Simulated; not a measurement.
Input file for Be₃, SMILES [Be]1[Be][Be]1, PBE-D3(BJ)/def2-TZVPD.

Input for the program:
```yaml
crystal:
  periodic: [false, false, false]
  atoms:
    - {symbol: Be, position_ang: [-1.26281599, 0.00000000, 0.00000000]}
    - {symbol: Be, position_ang: [0.63140800, -1.09363073, 0.00000000]}
    - {symbol: Be, position_ang: [0.63140800, 1.09363073, 0.00000000]}
basis:
  gaussian:
    orbitals: def2-TZVPD
hamiltonian:
  xc: pbe
  dispersion: d3bj
relax: {f_tol: 0.002, max_steps: 200}
```

It prints:

```
WARN dft: RAYON_NUM_THREADS=1 ignored (pool sized by the plan → 1); use --threads N
Functional definition: PBE
integrals: 0.01 GiB planned
471 factors; their error is unknown
mean field: 0.11 GiB planned
mean field evaluation 1: about -1195.2341 eV, gradient 1.2e1 eV
mean field evaluation 2: about -1194.2452 eV, gradient 1.7e1 eV
mean field evaluation 4: about -1196.1521 eV, gradient 9.5e-2 eV
mean field evaluation 8: about -1196.1378 eV, gradient 5.4e-3 eV
mean field -1196.13782874 eV, -43.9572544350 hartree, gradient 1.4e-5 eV, S^2 0.000000; 0 other end points of the search recorded, 0 dependent functions left out
the calculation of the forces begins
reference -1196.13787015 eV, -43.9572559565 hartree; 6, 6 occupied and 60, 60 virtual orbitals, 471 factors
relax step   1: F+E_penalty+E_count = -1196.18895512 eV  Δ(F+E_penalty+E_count) = +0.000e0 eV  max|allowed force component| = 3.114e-2 eV/Å  Δτ_max = 0.0000 Å  (30 SCF iters, accepted)
these checks for a lower state are left out or cut short: starts, cluster_reference, orbital_swaps, neighbouring_geometries, increment
integrals: 0.01 GiB planned
471 factors; their error is unknown
mean field: 0.11 GiB planned
mean field evaluation 16: about -1196.1521 eV, gradient 1.2e-1 eV
mean field -1196.13784010 eV, -43.9572548522 hartree, gradient 1.7e-5 eV, S^2 0.000000; 0 other end points of the search recorded, 0 dependent functions left out
the calculation of the forces begins
reference -1196.13788152 eV, -43.9572563744 hartree; 6, 6 occupied and 60, 60 virtual orbitals, 471 factors
relax step   2: F+E_penalty+E_count = -1196.18911074 eV  Δ(F+E_penalty+E_count) = -1.556e-4 eV  max|allowed force component| = 5.957e-3 eV/Å  Δτ_max = 0.0028 Å  (25 SCF iters, accepted)
these checks for a lower state are left out or cut short: starts, cluster_reference, orbital_swaps, neighbouring_geometries, increment
integrals: 0.01 GiB planned
471 factors; their error is unknown
mean field: 0.11 GiB planned
mean field -1196.13780983 eV, -43.9572537399 hartree, gradient 6.3e-5 eV, S^2 0.000000; 0 other end points of the search recorded, 0 dependent functions left out
the calculation of the forces begins
reference -1196.13785126 eV, -43.9572552623 hartree; 6, 6 occupied and 60, 60 virtual orbitals, 471 factors
relax step   3: F+E_penalty+E_count = -1196.18911674 eV  Δ(F+E_penalty+E_count) = -6.007e-6 eV  max|allowed force component| = 3.835e-5 eV/Å  Δτ_max = 0.0007 Å  (22 SCF iters, accepted)
integrals: 0.01 GiB planned
471 factors; their error is unknown
mean field: 0.11 GiB planned
mean field evaluation 32: about -1196.1509 eV, gradient 3.8e-1 eV
mean field -1196.13780983 eV, -43.9572537399 hartree, gradient 6.3e-5 eV, S^2 0.000000; 1 other end points of the search recorded, 0 dependent functions left out
the calculation of the forces begins
reference -1196.13785126 eV, -43.9572552623 hartree; 6, 6 occupied and 60, 60 virtual orbitals, 471 factors
Total energy: -1196.18915817 eV, -43.9591407565 hartree
Atom 0 at    -1.266298     0.000000     0.000000 Å, force    -0.000037     0.000000     0.000000 eV/Å
Atom 1 at     0.633149    -1.096638    -0.000000 Å, force     0.000018    -0.000038    -0.000000 eV/Å
Atom 2 at     0.633149     1.096638    -0.000000 Å, force     0.000018     0.000038    -0.000000 eV/Å
Dipole moment:    -0.000001    -0.000000    -0.000000 e Å
```

The calculation finished and met its thresholds.

Cost: about 4 core-seconds (a rough figure).
